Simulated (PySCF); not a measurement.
Gas-phase reaction: SiH2ClNH2 → NH + SiH3Cl

Computed with PySCF (xtb for GFN2) and rigid-rotor harmonic-oscillator thermochemistry at 1 bar. † marks an energy on the PBE0/def2-TZVP geometry and frequencies; other levels use their own. 6-31G* has spherical d functions here. Open shells (unrestricted): NH (multiplicity 3); the rest are closed-shell singlets. GFN2 has no spin-polarisation term. SiH2ClNH2: computed as isolated molecules; such fragments, hydroxides, amides, oligomers or adducts are transient or little studied in the gas. The harmonic model lacks anharmonicity and excited electronic states, which grow with temperature; levels with a mode under 35 cm⁻¹ are left out. Internal rotation in SiH2ClNH2 is treated as a harmonic vibration of one conformer, which makes the entropy rough.

ΔH° and ΔS° at 298 K: GFN2-xTB 620 kJ, 133 J/K; HF/6-31G* 259 kJ, 139 J/K; PBE/def2-SVP 463 kJ, 138 J/K; PBE0/def2-QZVP† 453 kJ, 138 J/K; PBE0/def2-TZVP 450 kJ, 138 J/K.

Problem. With the heat capacities included, give log10 K (1 bar) at 800, 1000, 1800, 2000, 2500 K from GFN2-xTB, HF/6-31G*, PBE/def2-SVP, PBE0/def2-QZVP†, PBE0/def2-TZVP.

Solution. 
```
T (K)  GFN2-xTB  HF/6-31G*  PBE/def2-SVP  PBE0/def2-QZVP†  PBE0/def2-TZVP
-----  --------  ---------  ------------  ---------------  --------------
800       -33.5       -9.6         -23.0            -22.4           -22.1
1000      -25.5       -6.3         -17.0            -16.5           -16.3
1800      -11.2       -0.3          -6.3             -6.0            -5.9
2000       -9.4        0.4          -5.0             -4.8            -4.7
2500       -6.2        1.7          -2.6             -2.4            -2.4
```
